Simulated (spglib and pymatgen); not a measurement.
**SbSI in Pna2₁**

Space group Pna2₁ (No. 33); a = 9.1506 Å, b = 10.7029 Å, c = 4.1432 Å, α = β = γ = 90.00°

```csv
atom,site,symmetry,x,y,z
Sb,4a,1,0.1044,0.1222,0.2810
S,4a,1,0.3500,0.4598,0.2673
I,4a,1,0.0098,0.6822,0.2610
```

Q: Do the factor-group analysis of the Γ-point phonons.

A: Point group mm2, 12 atoms in the primitive cell, 36 modes. Γ = 9A1 + 9A2 + 9B1 + 9B2. Acoustic: A1 + B1 + B2. IR active: 8A1 + 8B1 + 8B2. Raman active: 8A1 + 9A2 + 8B1 + 8B2. Silent: none. (Labels as in phonopy's character tables, standard setting.)

Coordinates from mp-1095595 of the Materials Project (computed, not measured). Analysis: spglib and pymatgen, 0.01 Å.
